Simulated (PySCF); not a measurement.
Gas-phase reaction: Ga2O + 3 F2O + 2 N = 2 GaF3 + 2 NO2

Energies from PySCF, thermal terms from the rigid-rotor harmonic-oscillator model, ideal gas at 1 bar. † marks an energy on the PBE0/def2-TZVP geometry and frequencies; other levels use their own. MP2 and CCSD(T) freeze the core. 6-31G* has spherical d functions here. Open shells (unrestricted): N (multiplicity 4), NO2 (multiplicity 2); the rest are closed-shell singlets. Ga: all electrons, no relativistic terms. MP2 isn't extrapolated to the basis-set limit; its ΔH°(298 K) is -2819.7 kJ in def2-SVP and -2805.2 kJ in def2-TZVPP. CCSD(T) isn't extrapolated to the basis-set limit; its ΔH°(298 K) is -2606.1 kJ in def2-SVP and -2600.9 kJ in def2-TZVPP. The harmonic model lacks anharmonicity and excited electronic states, which grow with temperature; levels with a mode under 35 cm⁻¹ are left out. Soft modes under 120 cm⁻¹ make the harmonic entropy rough for Ga2O.

```
level                ΔE electronic, kJ  ΔH°(298 K), kJ  ΔS°(298 K), J/K  ΔG°(2500 K), kJ
-------------------  -----------------  --------------  ---------------  ---------------
BLYP/def2-TZVP†                  -2578           -2558             -267            -1865
CCSD(T)/def2-TZVPP†              -2621           -2601             -267            -1908
HF/6-31G*                        -2255           -2236             -274            -1530
MP2/def2-SVP†                    -2840           -2820             -267            -2127
PBE0/def2-SVP†                   -2700           -2680             -267            -1987
r2SCAN/def2-TZVP†                -2669           -2649             -267            -1956
LDA/def2-TZVP†                   -2825           -2805             -267            -2112
ωB97X-V/def2-TZVP†               -2668           -2647             -267            -1954
```
ΔH° is lowest at MP2/def2-SVP† and highest at HF/6-31G*. No reference value is set beside these.
